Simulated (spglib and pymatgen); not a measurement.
Cs$_{3}$Ho$_{2}$Br$_{9}$ structure problem

Cs3Ho2Br9: trigonal, a = 13.6678 Å, b = 13.6678 Å, c = 19.6190 Å, α = 90.00°, β = 90.00°, γ = 120.00°.

Compute d for (233) and (1 1 -2) and their interplanar angle.

d(233) = 2.508 Å, d(1 1 -2) = 5.607 Å, angle between normals 57.8°; both lie in the zone [-9 7 -1].

Give the spacings of the planes (021) and (2 -2 1) and the angle between them.

d(021) = 5.666 Å, d(2 -2 1) = 5.666 Å, angle between normals 112.0°; both lie in the zone [2 1 -2].

Give the spacings of the planes (-1 0 2) and (121) and the angle between them.

d(-1 0 2) = 7.553 Å, d(121) = 4.362 Å, angle between normals 107.4°; both lie in the zone [-4 3 -2].

Coordinates from mp-1192709 of the Materials Project (computed, not measured). Worked out with spglib and pymatgen to 0.01 Å.
